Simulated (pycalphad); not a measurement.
CALPHAD calculation (pycalphad, COST 507 light-alloy database (1999)), 1 atm. The data set is of 1999 and partly superseded.

Molar enthalpy of Al-1.52Sn (at.%) in equilibrium (SER reference):

```csv
T (°C),H (kJ/mol),phases
827,34.39,LIQUID
777,32.81,LIQUID
727,31.22,LIQUID
677,29.64,LIQUID
652,28.85,LIQUID
627,19.62,FCC_A1 + LIQUID
577,15.87,FCC_A1 + LIQUID
527,14.14,FCC_A1 + LIQUID
477,12.55,FCC_A1 + LIQUID
427,11.02,FCC_A1 + LIQUID
377,9.54,FCC_A1 + LIQUID
327,8.10,FCC_A1 + LIQUID
277,6.69,FCC_A1 + LIQUID
227,5.21,FCC_A1 + BCT_A5
202,4.54,FCC_A1 + BCT_A5
177,3.87,FCC_A1 + BCT_A5
127,2.56,FCC_A1 + BCT_A5
77,1.28,FCC_A1 + BCT_A5
```

Cooling from 652 °C to 227 °C, across the freezing range, releases 23.6 kJ/mol, or 833 J/g. The slope is 32 J/(mol K) in the liquid and 27 J/(mol K) just below the solidus, where it includes any heat of precipitation. Liquidus 651 °C, solidus 229 °C. Changes were sought between steps of 25 K, so a narrower field can be missed.

FCC_A1 is fcc; BCT_A5 is bct (Sn).
